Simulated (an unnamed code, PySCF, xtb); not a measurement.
Homolysis of single bonds, series Si F-Cl. Isolated molecules, 0 K electronic values unless said otherwise. Strings in code marks are SMILES.

Quantity: homolytic bond dissociation enthalpy at 298 K (no spin–orbit term), in eV. Thermal and zero-point terms are GFN2-xTB rigid-rotor harmonic values (xtb).

Level 1: BP86/6-31G* // B3LYP-D3(BJ)/def2-TZVP (PySCF)
Level 2: PBE/6-31G* // B3LYP-D3(BJ)/def2-TZVP (PySCF)
Level 3: HF/3-21G // B3LYP-D3(BJ)/def2-TZVP (PySCF)
Level 4: HF/cc-pVTZ // B3LYP-D3(BJ)/def2-TZVP (unnamed code)

```json
[
 {"species": "Si–Cl bond of `F[Si](F)(F)Cl`, giving `F[Si](F)F` and `[Cl]`", "level 2": "4.94", "level 3": "3.11", "level 4": "3.90"},
 {"species": "F–Si bond of `F[Si](F)(F)Cl`, giving `F[Si](F)Cl` and `[F]`", "level 2": "6.83", "level 3": "4.59", "level 4": "5.27"},
 {"species": "F–Si bond of `F[Si](F)(F)F`, giving `F[Si](F)F` and `[F]`", "level 2": "6.96", "level 3": "4.96", "level 4": "5.40"}
]
```

Q: What does level 1 give for each?

A: 
- Si–Cl bond of `F[Si](F)(F)Cl`, giving `F[Si](F)F` and `[Cl]`: 4.87
- F–Si bond of `F[Si](F)(F)Cl`, giving `F[Si](F)Cl` and `[F]`: 6.77
- F–Si bond of `F[Si](F)(F)F`, giving `F[Si](F)F` and `[F]`: 6.92
